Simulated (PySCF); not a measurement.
Gas-phase reaction: SiH₃F + 5 SiHF = 2 SiF₃ + 4 SiH₂

Method: PySCF energies plus ideal-gas RRHO corrections (1 bar). † marks an energy on the PBE0/def2-TZVP geometry and frequencies. CCSD(T) freezes the core. Open shells (unrestricted): SiF₃ (multiplicity 2); the rest are closed-shell singlets. B3LYP is the form with VWN-RPA correlation. SiHF: computed as isolated molecules; such fragments, hydroxides, amides, oligomers or adducts are transient or little studied in the gas. CCSD(T) isn't extrapolated to the basis-set limit; its ΔH°(298 K) is 219.0 kJ in def2-SVP and 202.6 kJ in def2-TZVPP. The harmonic model lacks anharmonicity and excited electronic states, which grow with temperature; levels with a mode under 35 cm⁻¹ are left out.

ΔH° and ΔS° at 298 K: B3LYP/def2-TZVP† 221 kJ, -38 J/K; BLYP/def2-TZVP† 238 kJ, -38 J/K; CCSD(T)/def2-SVP† 219 kJ, -38 J/K; CCSD(T)/def2-TZVPP† 203 kJ, -38 J/K.

Q: With the heat capacities included, give log10 K (1 bar) at 500, 600, 800, 1000, 2000 K from B3LYP/def2-TZVP†, BLYP/def2-TZVP†, CCSD(T)/def2-SVP†, CCSD(T)/def2-TZVPP†.

A: 
```csv
T (K),B3LYP/def2-TZVP†,BLYP/def2-TZVP†,CCSD(T)/def2-SVP†,CCSD(T)/def2-TZVPP†
500,-24.9,-26.7,-24.8,-23.1
600,-21.0,-22.5,-20.9,-19.5
800,-16.1,-17.2,-16.0,-14.9
1000,-13.2,-14.1,-13.1,-12.2
2000,-7.2,-7.7,-7.2,-6.7
```
